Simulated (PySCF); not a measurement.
Gas-phase reaction: 3 SnH4 + N2 ⇌ 3 SnH2 + 2 NH3

Computed with PySCF and rigid-rotor harmonic-oscillator thermochemistry at 1 bar. † marks an energy on the PBE0/def2-TZVP geometry and frequencies. CCSD(T) freezes the core. All species are closed-shell singlets. B3LYP is the form with VWN-RPA correlation. Sn: scalar-relativistic def2 core potential, no spin-orbit coupling. SnH2: computed as isolated molecules; such fragments, hydroxides, amides, oligomers or adducts are transient or little studied in the gas. CCSD(T) isn't extrapolated to the basis-set limit; its ΔH°(298 K) is 226.5 kJ in def2-SVP and 198.6 kJ in def2-TZVPP. The harmonic model lacks anharmonicity and excited electronic states, which grow with temperature; levels with a mode under 35 cm⁻¹ are left out.

ΔH° and ΔS° at 298 K: B3LYP/def2-TZVP† 121 kJ, 196 J/K; BLYP/def2-TZVP† 104 kJ, 196 J/K; CCSD(T)/def2-TZVPP† 199 kJ, 196 J/K.

Q: With the heat capacities included, give log10 K (1 bar) at 500, 1000, 1400, 1600, 2500 K from B3LYP/def2-TZVP†, BLYP/def2-TZVP†, CCSD(T)/def2-TZVPP†.

A: 
| T (K) | B3LYP/def2-TZVP† | BLYP/def2-TZVP† | CCSD(T)/def2-TZVPP† |
|---|---|---|---|
| 500 | -2.5 | -0.6 | -10.5 |
| 1000 | 3.4 | 4.3 | -0.6 |
| 1400 | 4.8 | 5.5 | 2.0 |
| 1600 | 5.2 | 5.8 | 2.7 |
| 2500 | 6.0 | 6.4 | 4.4 |
